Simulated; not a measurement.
C2H4, SMILES `[CH]C` (excited singlet) (charge 0, multiplicity 1). This singlet is an excited state, 0.14 eV above the relaxed triplet at the level composite: frozen-core CCSD(T) with HF/cc-pVQZ and the correlation energy extrapolated as X^-3 from cc-pVTZ and cc-pVQZ, plus CCSDT(Q) minus CCSD(T) in cc-pVDZ // PBE0-D3(BJ)/def2-TZVP.

Cartesian coordinates (Å):
```xyz
6

C      0.9284     0.5295     0.1841
C     -0.3884     0.0726    -0.1482
H      1.6093    -0.3283     0.0094
H     -0.5784    -0.8028    -0.7816
H     -1.1813     0.8209    -0.1943
H     -0.3896    -0.2918     0.9306
```
Charge 0, spin multiplicity 1.

The restricted HF start is unstable towards unrestricted orbitals.

Question: Give the natural occupations of the active orbitals, the CASSCF energy and the corrected energy for the program with frozen-core fic-MRCISD+Q@CASSCF(12e,12o)/cc-pVTZ // PBE0-D3(BJ)/def2-TZVP.

Answer: 
```
Item                                                                                      Value
-----------------------  ----------------------------------------------------------------------
natural occupations      1.99, 1.98, 1.98, 1.98, 1.97, 1.93, 0.07, 0.02, 0.02, 0.02, 0.02, 0.02
CASSCF energy                                                                       -78.0797 Ha
corrected energy                                                                    -78.3139 Ha
weight of the reference                                                                   0.935
```
